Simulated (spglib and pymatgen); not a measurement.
```cif
data_Ge48Li16Sr32
_chemical_formula_sum 'Li16 Sr32 Ge48'
_space_group_name_H-M_alt 'Fddd :1'
_space_group_IT_number 70
_space_group_name_Hall 'F 2 2 -1d'
_cell_length_a 8.74051
_cell_length_b 15.17371
_cell_length_c 18.41683
_cell_angle_alpha 90.000
_cell_angle_beta 90.000
_cell_angle_gamma 90.000
loop_
_atom_site_label
_atom_site_type_symbol
_atom_site_symmetry_multiplicity
_atom_site_Wyckoff_symbol
_atom_site_fract_x
_atom_site_fract_y
_atom_site_fract_z
_atom_site_occupancy
Li1 Li 16 f 0.00000 0.16695 0.00000 1
Sr1 Sr 16 g 0.00000 0.00000 0.37781 1
Sr2 Sr 16 g 0.00000 0.00000 0.12386 1
Ge1 Ge 32 h 0.25147 0.08317 0.00290 1
Ge2 Ge 16 f 0.00000 0.33334 0.00000 1
```

**Question.** Do the factor-group analysis of the Γ-point phonons.

**Answer.** Point group mmm, 24 atoms in the primitive cell, 72 modes. Γ = 7Ag + 9B1g + 9B2g + 11B3g + 7Au + 9B1u + 9B2u + 11B3u. Acoustic: B1u + B2u + B3u. IR active: 8B1u + 8B2u + 10B3u. Raman active: 7Ag + 9B1g + 9B2g + 11B3g. Silent: 7Au. (Labels as in phonopy's character tables, standard setting.)

**Question.** State what symmetry allows for the dielectric, piezoelectric and elastic tensors.

**Answer.** 
```
Item                                                                                   Result
------------------------  -------------------------------------------------------------------
Point group                                                                               mmm
Centre of inversion                                                                       yes
Chiral (Sohncke) group                                                                     no
Spontaneous polarisation                                                            forbidden
Dielectric tensor                                       3 independent; non-zero ε11, ε22, ε33
Piezoelectric tensor                                                                 all zero
Elastic tensor            9 independent; non-zero C11, C12, C13, C22, C23, C33, C44, C55, C66
```

(Cartesian frame: a along x, b in the xy plane; Voigt indices.)

Structure: Materials Project mp-1191880, relaxed with DFT. By spglib and pymatgen, symprec 0.01 Å.
